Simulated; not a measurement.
## Short convergence ladders for Sn (R-3m, 2 atoms in the cell)

```yaml
crystal:
  lattice:
    - [0.00000, 3.25423, 3.25423]
    - [3.25423, 0.00000, 3.25423]
    - [3.25423, 3.25423, 0.00000]
  atoms:
    - { symbol: Sn, position: [0.00443, 0.00443, 0.00443] }
    - { symbol: Sn, position: [0.25000, 0.25000, 0.25000] }
```

Base method: PBE (plane waves, PAW).

Base settings: basis.ecutwfc = 420 eV; kpoints.mp_grid.grid = 7 7 7; hamiltonian.xc = pbe; hamiltonian.pseudopotentials = {kind: paw} (the program's default PAW files); scf.occupations.method = fermi_dirac; scf.occupations.width = 0.02 eV.

The count of work is k-points × plane waves × bands × iterations; it is no time. 

**The width of Fermi-Dirac smearing**

In this ladder: kpoints.mp_grid.grid = 12 12 12.

Narrow widths need finer meshes than wide ones, so the last steps can hold mesh noise.

```csv
scf.occupations.width,free energy less the last step's (meV/atom),energy extrapolated to zero width less the last step's (meV/atom)
1 eV,-652.40,164.86
0.5 eV,-96.79,47.55
0.3 eV,-20.00,10.86
0.2 eV,-5.85,2.29
0.1 eV,-0.92,-0.03
0.05 eV,0.00,0.00
```

Widest scf.occupations.width that holds the energy extrapolated to zero width within 1 meV/atom of the last step, with all finer ones: 0.1 eV; the step before is off by 2.3 meV/atom.

Widest scf.occupations.width that holds the free energy within 2 meV/atom of the last step, with all finer ones: 0.1 eV; the step before is off by 5.8 meV/atom.

**The width of Methfessel-Paxton smearing**

In this ladder: kpoints.mp_grid.grid = 12 12 12; scf.occupations.method = methfessel_paxton.

Narrow widths need finer meshes than wide ones, so the last steps can hold mesh noise.

```csv
scf.occupations.width,free energy less the last step's (meV/atom)
0.5 eV,1.33
0.3 eV,-0.11
0.2 eV,-0.13
0.1 eV,-0.04
0.05 eV,0.00
```

Widest scf.occupations.width that holds the free energy within 0.5 meV/atom of the last step, with all finer ones: 0.3 eV; the step before is off by 1.3 meV/atom.

**The mesh under tetrahedron occupations**

In this ladder: scf.occupations.method = tetrahedron; scf.occupations.width = default.

| kpoints.mp_grid.grid | free energy less the last step's (meV/atom) | pressure (GPa) | largest difference of a force vector from the last step's (eV/Å) | count of work / last |
|---|---|---|---|---|
| 4 4 4 | 98.51 | 3.26 | 0.025 | 0.018 |
| 5 5 5 | 39.33 | 2.95 | 0.009 | 0.024 |
| 6 6 6 | 17.71 | 2.85 | 0.002 | 0.035 |
| 7 7 7 | 8.60 | 2.82 | 0.001 | 0.048 |
| 9 9 9 | 2.44 | 2.81 | 0.003 | 0.11 |
| 11 11 11 | 0.79 | 2.82 | 0.003 | 0.19 |
| 13 13 13 | 0.27 | 2.82 | 0.003 | 0.30 |
| 16 16 16 | 0.03 | 2.83 | 0.001 | 0.53 |
| 20 20 20 | 0.00 | 2.83 | 0.000 | 1.0 |

Coarsest kpoints.mp_grid.grid that holds the forces within 0.02 eV/Å of the last step, with all finer ones: 5 5 5, at 0.024 of the last step's count of work; the step before is off by 0.025 eV/Å.

Coarsest kpoints.mp_grid.grid that holds the pressure within 0.1 GPa of the last step, with all finer ones: 6 6 6, at 0.035 of the last step's count of work; the step before is off by 0.12 GPa.

Coarsest kpoints.mp_grid.grid that holds the free energy within 5 meV/atom of the last step, with all finer ones: 9 9 9, at 0.11 of the last step's count of work; the step before is off by 8.6 meV/atom.

On the base run: the starting cell has typed, rounded lattice constants, without a prior relaxation at this level. Its lattice was rescaled by up to half a per cent. One atom was moved a little off its site on purpose. The program's pressure includes its estimate of the finite-basis (Pulay) stress.

Keys are those of the program.
